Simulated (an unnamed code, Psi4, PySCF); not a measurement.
C4H8O2, charge +1, doublet, at a GFN2-xTB geometry (a state made from the parent by changing its charge; the spin is typed, not shown lowest). Base run: CAMB3LYP/6-31G* (PySCF).

Geometry (Å):
```xyz
14

C      2.0029    -0.4102     0.1602
C      1.3202     0.8619    -0.2302
O     -0.0509     0.6909    -0.6098
C     -0.7897    -0.1481     0.0666
C     -2.2494    -0.0631    -0.2689
O     -0.3736    -0.9354     0.8943
H      1.3028    -0.9141     0.9020
H      2.0923    -1.1316    -0.6535
H      2.9518    -0.2423     0.6649
H      1.3651     1.6194     0.5640
H      1.7855     1.3002    -1.1286
H     -2.7662     0.4467     0.5468
H     -2.6668    -1.0661    -0.3473
H     -2.3728     0.5013    -1.1907
```
Charge +1, spin multiplicity 2.
Orbitals are unrestricted.
All else is at PySCF's defaults.

The same geometry, method and basis name were run in the unnamed code and Psi4 and PySCF, at each program's defaults and at the settings that a row names. The base is PySCF at its defaults. Differences at the defaults can come from grids, fitting, cores and function types together.

```
code and settings                                                                             ΔE vs base (µEh)  basis functions      E (Eh)  SCF cycles
--------------------------------------------------------------------------------------------  ----------------  ---------------  ----------  ----------
PySCF, defaults (exact integrals, its default grid, spherical functions)                                   0.0              100  -307.19146          16
Psi4, defaults (density fitting with its default set, its default grid, Cartesian functions)             -5049              106  -307.19651          13
unnamed code, defaults (factorised integrals, its default grid, Cartesian functions)                           -5010              106  -307.19647           -
PySCF, density fitting with def2-universal-jkfit                                                         -89.7              100  -307.19155          16
PySCF, fine grid                                                                                           3.5              100  -307.19145          16
Psi4, exact integrals, spherical functions, fine grid                                                      3.2              100  -307.19145          19
unnamed code, high accuracy, Cartesian functions as the basis file defines them                                -5007              106  -307.19646           -
```

Open shells are given as the SCF converged; they aren't shown to be the lowest states, and a large step between rows can be another state.
